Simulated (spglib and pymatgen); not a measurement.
Simulated powder pattern, Co Kα, λ = 1.79026 Å (kinematic, ideal powder, no thermal factors, no anomalous dispersion; the 14 strongest lines at most, above 1 %, up to 2θ = 90°):

| 2θ (°) | I/Imax (%) |
|---|---|
| 28.18 | 34 |
| 29.83 | 20 |
| 31.96 | 25 |
| 41.32 | 93 |
| 41.49 | 100 |
| 42.46 | 30 |
| 47.55 | 30 |
| 47.97 | 31 |
| 49.03 | 44 |
| 51.54 | 30 |
| 69.41 | 21 |
| 70.69 | 19 |
| 71.02 | 19 |
| 84.44 | 32 |

Problem. Which structure gives this pattern?
(A) CeSi3Ru, I4mm (No. 107), a = b = 4.1976 Å, c = 9.9320 Å, α = β = γ = 90.00°
(B) Si4P4Ru, P1 (No. 1), a = 4.9492 Å, b = 5.6461 Å, c = 6.1759 Å, α = 85.54°, β = 68.27°, γ = 70.68°
(C) LaSi3Ru, I4mm (No. 107), a = b = 4.2655 Å, c = 9.9645 Å, α = β = γ = 90.00°
(D) HoSiRu, Pnma (No. 62), a = 6.9564 Å, b = 4.3148 Å, c = 7.0291 Å, α = β = γ = 90.00°

Solution. D, HoSiRu, Pnma (No. 62), a = 6.9564 Å, b = 4.3148 Å, c = 7.0291 Å, α = β = γ = 90.00°

Other candidates: LaSi3Ru, DFT-relaxed, Materials Project mp-1069594; CeSi3Ru, DFT-relaxed, Materials Project mp-13120; Si4P4Ru, DFT-relaxed, Materials Project mp-14983.

The structure is the DFT-relaxed one (GGA, GGA+U or r2SCAN) of Materials Project entry mp-22497. (spglib and pymatgen; tolerance 0.01 Å.)
